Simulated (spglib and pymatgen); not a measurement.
La₃Ir₂ in R-3

Space group R-3, hexagonal axes (No. 148); a = 8.8986 Å, b = 8.8986 Å, c = 17.5134 Å, α = 90.00°, β = 90.00°, γ = 120.00°

```tsv
atom	site	symmetry	x	y	z
La	3a	-3.	0.0000	0.0000	0.0000
La	6c	3.	0.0000	0.0000	0.1968
La	18f	1	0.0672	0.4123	0.2599
Ir	18f	1	0.3162	0.0486	0.0952
```

Q: State what symmetry allows for the dielectric, piezoelectric and elastic tensors.

A: 
| Quantity | Value |
|---|---|
| Point group | -3 |
| Centre of inversion | yes |
| Chiral (Sohncke) group | no |
| Spontaneous polarisation | forbidden |
| Dielectric tensor | 2 independent; non-zero ε11, ε22, ε33 |
| Piezoelectric tensor | all zero |
| Elastic tensor | 7 independent; non-zero C11, C12, C13, C14, C15, C22, C23, C24, C25, C33, C44, C46, C55, C56, C66 |

(Cartesian frame: a along x, b in the xy plane; Voigt indices.)

The structure is the DFT-relaxed one (GGA, GGA+U or r2SCAN) of Materials Project entry mp-1104303. (spglib and pymatgen; tolerance 0.01 Å.)
